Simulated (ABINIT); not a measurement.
An input for ABINIT 10.8.3 (GaN (F-43m)):

```
acell 3*1.0 Angstrom
rprim 
  0.000000000000 2.253500607500 2.253500607500
  2.253500607500 0.000000000000 2.253500607500
  2.253500607500 2.253500607500 0.000000000000
ntypat 2
znucl 31 7
natom 2
typat 1 2
xred 
  0.000000000000 0.000000000000 0.000000000000
  0.750000000000 0.750000000000 0.750000000000
pp_dirpath "pseudos"
pseudos "Ga.upf, N.upf"
ecut 45
ngkpt 6 6 6
nshiftk 1
shiftk 0 0 0
kptopt 1
chksymbreak 0
istwfk *1
occopt 1
irdwfk 1
optdriver 4
nband 91
gwcalctyp 0
ecutsigx 45
symsigma 1
nkptgw 16
kptgw 
  0.0000000000 0.0000000000 0.0000000000
  0.1666666667 0.0000000000 0.0000000000
  0.3333333333 0.0000000000 0.0000000000
  0.5000000000 0.0000000000 0.0000000000
  0.1666666667 0.1666666667 0.0000000000
  0.3333333333 0.1666666667 0.0000000000
  0.5000000000 0.1666666667 0.0000000000
  -0.3333333333 0.1666666667 0.0000000000
  -0.1666666667 0.1666666667 0.0000000000
  0.3333333333 0.3333333333 0.0000000000
  0.5000000000 0.3333333333 0.0000000000
  -0.3333333333 0.3333333333 0.0000000000
  0.5000000000 0.5000000000 0.0000000000
  0.5000000000 0.3333333333 0.1666666667
  -0.3333333333 0.3333333333 0.1666666667
  -0.3333333333 0.5000000000 0.1666666667
bdgw 
  11 18
  11 18
  11 18
  11 18
  11 18
  11 18
  11 18
  11 18
  11 18
  11 18
  11 18
  11 18
  11 18
  11 18
  11 18
  11 18
ecuteps 6.6
irdscr 1
ppmodel 1
indata_prefix "in"
outdata_prefix "out"
tmpdata_prefix "tmp"
```

```sh
OMP_NUM_THREADS=1 mpirun -n 4 abinit run.abi > log
```

**Question.** Estimate wall time and host memory on 4 MPI ranks of Arm Neoverse V1, shared host.

It took 4.4 min; on shared hardware allow 2.2 min to 8.9 min. Peak host memory was 1.3 GiB.

[Paths, hosts, dates, memory and timing lines, banners, echoed tables and standing remarks are left out of the program output.]

[Logs are printed without paths, hosts, clocks, repeated set-up lines and the standing remarks that a program may print on its own settings, such as how far it seeks lower states.]

[Runs of the session that timed out or met a known fault of the program may be left out.]

[Hosts, paths, dates, database ids (printed as entryN), source tags and the programs' standing remarks are cut or masked in the printed files.]

[G0W0 gaps are taken among the corrected bands and points alone; a level outside them can change the order at an edge.]

[Where the unnamed code stands beside ABINIT at settings called matched, ABINIT's density can come from a denser mesh and the files from another edition; pairs whose starting gaps differed by over 0.03 eV were left out, so agreement reads better than it is.]
